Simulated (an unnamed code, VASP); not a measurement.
# Ga32P31N (N_P): VASP beside the unnamed code

One calculation is typed for both programs; each brings its own data sets and cutoff. How far apart do they land? The cell is taken from a series of runs on this material, whose earlier steps may have relaxed, scaled, displaced or heated it; both programs get it as it stands.

Calculated with the unnamed code; plane waves, with VASP 6.6.1 beside it; single point at r2SCAN.

## 1. The starting structure

The cell holds 64 atoms: 32 Ga, 31 P and 1 N. Cell: a = 10.903 Å, b = 10.903 Å, c = 10.903 Å, α = 90.0°, β = 90.0°, γ = 90.0°. It derives from GaP (GaP (F-43m)). Nearest the centre at fractional (0.375, 0.375, 0.375): N64 at 0.01 Å, Ga18 at 2.06 Å, Ga8 at 2.07 Å, Ga11 at 2.07 Å, Ga29 at 2.07 Å, P35 at 3.77 Å, P48 at 3.77 Å, P33 at 3.77 Å.

Structure file:

```cif
data_structure
_symmetry_space_group_name_H-M 'P 1'
_symmetry_Int_Tables_number 1
_cell_length_a 10.9026
_cell_length_b 10.9026
_cell_length_c 10.9026
_cell_angle_alpha 90.000
_cell_angle_beta 90.000
_cell_angle_gamma 90.000
_cell_volume 1295.96
loop_
_atom_site_label
_atom_site_type_symbol
_atom_site_fract_x
_atom_site_fract_y
_atom_site_fract_z
_atom_site_occupancy
Ga1 Ga 0.99995 0.00056 0.00040 1
Ga2 Ga 0.00064 0.25054 0.25038 1
Ga3 Ga 0.24991 0.00126 0.25041 1
Ga4 Ga 0.24992 0.25053 0.00114 1
Ga5 Ga 0.00229 0.00292 0.50017 1
Ga6 Ga 0.00228 0.25076 0.74809 1
Ga7 Ga 0.25016 0.00286 0.74809 1
Ga8 Ga 0.26548 0.26607 0.48488 1
Ga9 Ga 0.00228 0.50036 0.00273 1
Ga10 Ga 0.00230 0.74823 0.25063 1
Ga11 Ga 0.26549 0.48502 0.26598 1
Ga12 Ga 0.25014 0.74821 0.00272 1
Ga13 Ga 0.00064 0.50060 0.50042 1
Ga14 Ga 0.99993 0.75058 0.75042 1
Ga15 Ga 0.24994 0.50055 0.74968 1
Ga16 Ga 0.24991 0.74984 0.50043 1
Ga17 Ga 0.49975 0.00287 0.00275 1
Ga18 Ga 0.48443 0.26609 0.26594 1
Ga19 Ga 0.74765 0.00289 0.25059 1
Ga20 Ga 0.74758 0.25076 0.00274 1
Ga21 Ga 0.49996 0.00128 0.50042 1
Ga22 Ga 0.49995 0.25056 0.74971 1
Ga23 Ga 0.74996 0.00053 0.75041 1
Ga24 Ga 0.74924 0.25054 0.50042 1
Ga25 Ga 0.49998 0.50060 0.00109 1
Ga26 Ga 0.49995 0.74985 0.25038 1
Ga27 Ga 0.74925 0.50054 0.25039 1
Ga28 Ga 0.74996 0.75056 0.00041 1
Ga29 Ga 0.48441 0.48504 0.48485 1
Ga30 Ga 0.49974 0.74821 0.74806 1
Ga31 Ga 0.74763 0.50035 0.74809 1
Ga32 Ga 0.74759 0.74821 0.50019 1
P33 P 0.12994 0.13055 0.37521 1
P34 P 0.12994 0.37539 0.13041 1
P35 P 0.37476 0.13053 0.13041 1
P36 P 0.12531 0.12589 0.87523 1
P37 P 0.12989 0.37572 0.62040 1
P38 P 0.37510 0.13055 0.62041 1
P39 P 0.37495 0.37557 0.87540 1
P40 P 0.12994 0.62056 0.37558 1
P41 P 0.12529 0.87540 0.12574 1
P42 P 0.37514 0.62056 0.13038 1
P43 P 0.37494 0.87557 0.37546 1
P44 P 0.12530 0.62521 0.87553 1
P45 P 0.12531 0.87576 0.62506 1
P46 P 0.37479 0.62057 0.62043 1
P47 P 0.37494 0.87551 0.87545 1
P48 P 0.61999 0.13055 0.37556 1
P49 P 0.61995 0.37574 0.13038 1
P50 P 0.87476 0.12592 0.12575 1
P51 P 0.87493 0.37555 0.37543 1
P52 P 0.62460 0.12588 0.87558 1
P53 P 0.61993 0.37542 0.62043 1
P54 P 0.87515 0.12591 0.62505 1
P55 P 0.87495 0.37556 0.87545 1
P56 P 0.61993 0.62053 0.37522 1
P57 P 0.62459 0.87574 0.12574 1
P58 P 0.87514 0.62520 0.12576 1
P59 P 0.87497 0.87557 0.37543 1
P60 P 0.62462 0.62521 0.87519 1
P61 P 0.62460 0.87534 0.62505 1
P62 P 0.87474 0.62522 0.62509 1
P63 P 0.87495 0.87554 0.87542 1
N64 N 0.37494 0.37554 0.37541 1
```

## 2. VASP: single point, r2SCAN

With cell and atoms fixed, the geometry can't cause a difference; cores, projectors, grids and the points listed under the comparison can.

Lines of VASP's logs that name or quote its potential files are left out.

Contents of INCAR:

```
SYSTEM = Ga32P31N
PREC = Accurate
ENCUT = 520
EDIFF = 1E-05
NELM = 100
ISMEAR = -1
SIGMA = 0.01
LREAL = Auto
ALGO = Normal
METAGGA = R2SCAN
LASPH = .TRUE.
NBANDS = 336
LORBIT = 11
LWAVE = .FALSE.
LCHARG = .FALSE.
NCORE = 8
ISIF = 2
```

Contents of POSCAR:

```
Ga32P31N
1.0
   10.9026112712      0.0000000000      0.0000000000
    0.0000000000      0.0000000000    -10.9026112712
    0.0000000000     10.9026112712      0.0000000000
Ga P N
32 31 1
Direct
    0.9999492356      0.0005625194      0.0004028485
    0.0006437077      0.2505428650      0.2503819013
    0.2499139275      0.0012616976      0.2504090517
    0.2499162831      0.2505271390      0.0011424164
    0.0022875591      0.0029168013      0.5001710913
    0.0022839855      0.2507580455      0.7480869091
    0.2501647364      0.0028619682      0.7480892002
    0.2654784156      0.2660740679      0.4848789172
    0.0022765486      0.5003641067      0.0027299190
    0.0023016878      0.7482324393      0.2506326437
    0.2654896603      0.4850227630      0.2659820665
    0.2501414421      0.7482144062      0.0027221101
    0.0006404029      0.5005992966      0.5004245155
    0.9999319450      0.7505794745      0.7504207708
    0.2499357612      0.5005539856      0.7496801092
    0.2499074066      0.7498447797      0.5004317426
    0.4997508335      0.0028744550      0.0027526315
    0.4844264659      0.2660913281      0.2659440495
    0.7476490019      0.0028875708      0.2505892285
    0.7475795563      0.2507600679      0.0027439007
    0.4999552572      0.0012756124      0.5004183016
    0.4999475612      0.2505575458      0.7497135780
    0.7499636692      0.0005262403      0.7504063077
    0.7492426486      0.2505430418      0.5004196482
    0.4999757592      0.5006022680      0.0010860875
    0.4999477375      0.7498523229      0.2503822302
    0.7492490964      0.5005374775      0.2503929299
    0.7499586116      0.7505577077      0.0004051372
    0.4844142616      0.4850438439      0.4848544606
    0.4997370056      0.7482110995      0.7480631851
    0.7476335377      0.5003501006      0.7480881109
    0.7475928461      0.7482086113      0.5001911759
    0.1299443140      0.1305549412      0.3752144342
    0.1299400679      0.3753867758      0.1304068999
    0.3747560153      0.1305345691      0.1304144659
    0.1253120026      0.1258922992      0.8752277319
    0.1298939013      0.3757238498      0.6204044690
    0.3751015553      0.1305452114      0.6204108086
    0.3749538093      0.3755748361      0.8754025101
    0.1299401391      0.6205589489      0.3755770968
    0.1252898622      0.8754018141      0.1257350434
    0.3751355388      0.6205646192      0.1303838189
    0.3749417057      0.8755672995      0.3754558504
    0.1252983377      0.6252114969      0.8755284149
    0.1253126959      0.8757640870      0.6250599448
    0.3747940625      0.6205669542      0.6204282397
    0.3749353393      0.8755128534      0.8754492831
    0.6199869953      0.1305481434      0.3755573215
    0.6199497853      0.3757422499      0.1303805734
    0.8747585323      0.1259241635      0.1257497414
    0.8749306497      0.3755487634      0.3754337463
    0.6245981511      0.1258848501      0.8755756975
    0.6199310979      0.3754211828      0.6204253839
    0.8751477451      0.1259054520      0.6250529564
    0.8749537504      0.3755551898      0.8754541921
    0.6199287108      0.6205296744      0.3752228461
    0.6245943204      0.8757353334      0.1257380777
    0.8751381317      0.6251975677      0.1257562658
    0.8749699059      0.8755701136      0.3754259315
    0.6246222377      0.6252118111      0.8751874184
    0.6245983389      0.8753389842      0.6250476943
    0.8747350648      0.6252223896      0.6250856176
    0.8749470430      0.8755425497      0.8754182066
    0.3749379352      0.3755431966      0.3754065044
```

Contents of KPOINTS:

```
Automatic mesh
0
Gamma
1 1 1
0 0 0
```

The projector-augmented-wave data sets are Ga_d, P and N (PBE family, release 64).

Command:

```console
mpirun -np 8 vasp_gam
```

Numbers of over 12 decimals in the logs are rounded to 6 here.

Log:

```text
[banner, memory and clock lines left out]
running    8 mpi-ranks, on    1 nodes
[...]
|                                                                             |
|           W    W    AA    RRRRR   N    N  II  N    N   GGGG   !!!           |
|           W    W   A  A   R    R  NN   N  II  NN   N  G    G  !!!           |
|           W    W  A    A  R    R  N N  N  II  N N  N  G       !!!           |
|           W WW W  AAAAAA  RRRRR   N  N N  II  N  N N  G  GGG   !            |
|           WW  WW  A    A  R   R   N   NN  II  N   NN  G    G                |
|           W    W  A    A  R    R  N    N  II  N    N   GGGG   !!!           |
|                                                                             |
|     For optimal performance we recommend to set                             |
|       NCORE = 2 up to number-of-cores-per-socket                            |
|     NCORE specifies how many cores store one orbital (NPAR=cpu/NCORE).      |
|     This setting can greatly improve the performance of VASP for DFT.       |
[...]
|               ----> ADVICE to this user running VASP <----                  |
|                                                                             |
|     You enforced a specific xc type in the INCAR file but a different       |
|     [... a line on the potential file left out ...]
|     I HOPE YOU KNOW WHAT YOU ARE DOING!                                     |
|                                                                             |

 LDA part: xc-table for (None), standard interpolation
 POSCAR, INCAR and KPOINTS ok, starting setup
[...]
entering main loop
       N       E                     dE             d eps       ncg     rms          rms(c)
DAV:   1     0.106381286212E+05    0.10638E+05   -0.23678E+05   728   0.308E+03
DAV:   2     0.222319831785E+04   -0.84149E+04   -0.81010E+04   672   0.885E+02
DAV:   3    -0.344789707416E+03   -0.25680E+04   -0.24174E+04   816   0.295E+02
DAV:   4    -0.722614627156E+03   -0.37782E+03   -0.35864E+03   808   0.105E+02
[...]
DAV:  15    -0.681378937568E+03   -0.14492E-03   -0.13579E-03   984   0.157E-01    0.292E-02
DAV:  16    -0.681378934624E+03    0.29438E-05   -0.14150E-04   824   0.882E-02    0.291E-02
DAV:  17    -0.681378935640E+03   -0.10158E-05   -0.62424E-05   640   0.304E-02
   1 F= -.68137894E+03 E0= -.68137894E+03  d E =-.110693E-10
```

OUTCAR, selected parts (step 2):

```text
  Total       -7.9271169     -7.9221273     -7.9249704     -0.0019723     -0.0160349      0.0034531
  in kB       -9.8001848     -9.7940162     -9.7975311     -0.0024383     -0.0198237      0.0042690
  external PRESSURE =      -9.7972440 kB  Pullay stress =       0.0000000 kB

 POSITION                                       TOTAL-FORCE (eV/Angst)
 -----------------------------------------------------------------------------------
     10.90206      0.00439     -0.00613        -0.003292     -0.009522      0.010021
      0.00702      2.72982     -2.73157        -0.012747     -0.001722      0.004163
      2.72471      2.73011     -0.01376         0.005099     -0.003854      0.019726
      2.72474      0.01246     -2.73140         0.005952     -0.020752      0.002530
      0.02494      5.45317     -0.03180        -0.004664     -0.001519      0.002594
      0.02490      8.15610     -2.73392        -0.007608      0.010643     -0.005583
      2.72745      8.15613     -0.03120         0.006600      0.011379      0.000240
      2.89441      5.28645     -2.90090        -0.026627      0.024343      0.026727
      0.02482      0.02976     -5.45528        -0.004354     -0.002457      0.003523
      0.02509      2.73255     -8.15769        -0.008833      0.001630     -0.011371
      2.89453      2.89990     -5.28801        -0.025106     -0.033325     -0.023635
      2.72719      0.02968     -8.15749         0.002867     -0.000164     -0.009994
      0.00698      5.45593     -5.45784        -0.014515     -0.007009      0.012100
     10.90187      8.18155     -8.18328         0.000355     -0.008080      0.006563
[...]
-----------------------------------------------------------------------------------
    total drift:                                0.012725     -0.082118      0.121409

  FREE ENERGIE OF THE ION-ELECTRON SYSTEM (eV)
  ---------------------------------------------------
  free  energy   TOTEN  =      -681.3789356397 eV

  energy  without entropy=     -681.3789356397  energy(sigma->0) =     -681.37893564

[... 2 further parts left out ...]
```

The run ends at a pressure of -0.98 GPa, with forces up to 0.048 eV/Å.

[end of part 1 of 2]

[Lines on the potential files, build, host, timing and source positions are cut from VASP's logs without a mark.]

[Logs are printed without paths, hosts, clocks, repeated set-up lines and the standing remarks that a program may print on its own settings, such as how far it seeks lower states.]

[Hosts, paths, dates, database ids (printed as entryN), source tags and the programs' standing remarks are cut or masked in the printed files.]
